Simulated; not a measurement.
**Energy per area of a face: (0001) film, 3 layers, bare**

Computed with PBE (plane waves to 420 eV, PAW).

Against the bulk crystal on the same in-plane k-mesh (and the ending's molecule); atoms relaxed in the symmetry of the start, in-plane lattice held, smallest surface cell. Spin was allowed only where a name says so.

No spin-orbit coupling.

```tsv
material	energy per area (J/m²)
Co (hcp), spin-polarised, net moment 5.1 μB	2.19
Ti (hcp), spin-polarised, net moment 1.4 μB	___
Y (hcp), spin-polarised, net moment 0.0 μB	0.99
Mg (hcp)	___
Sc (hcp), spin-polarised, net moment 0.9 μB	1.24
Os (hcp), spin-polarised, net moment 0.0 μB	2.86
Zn (hcp)	0.28
Zr (hcp), spin-polarised, net moment 0.2 μB	1.61
Re (hcp), spin-polarised, net moment 0.0 μB	2.88
```

Question: Complete the blanks.

Answer: 
- Ti (hcp), spin-polarised, net moment 1.4 μB, energy per area (J/m²): 1.99
- Mg (hcp), energy per area (J/m²): 0.57
